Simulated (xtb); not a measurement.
AlCl₂, doublet, geometry from GFN2-xTB (such geometries of metal compounds can be far from the true shape) (the spin is typed, not shown lowest). Base run: xtb with GFN2-xTB.

Geometry (Å):
```xyz
3

Al     0.4279    -0.0157     0.4700
Cl     1.1901     0.3314    -1.4013
Cl    -1.5173    -0.3194     1.0419
```
Charge 0, spin multiplicity 2.
All else is at xtb's defaults.
Base energy -10.25584 Eh.

The base run was repeated with changes; each row names its change, and settings that it needs were set with it.

```csv
change,ΔE vs base (kcal/mol),SCF cycles,dipole (D)
base,0.000,13,0.86
charge = 0; multiplicity = 6,386.2,25,1.86
charge = 1; multiplicity = 1,291.2,14,-
charge = 1; multiplicity = 3,355.3,15,-
charge = -1; multiplicity = 1,-118.6,13,-
charge = 2; multiplicity = 2,795.0,16,-
charge = 0; multiplicity = 4,166.8,16,0.40
```

All states are at the same geometry, so the differences are vertical. In GFN-xTB differences between charges lack an empirical shift and aren't ionisation energies, and spin states lack spin polarisation.
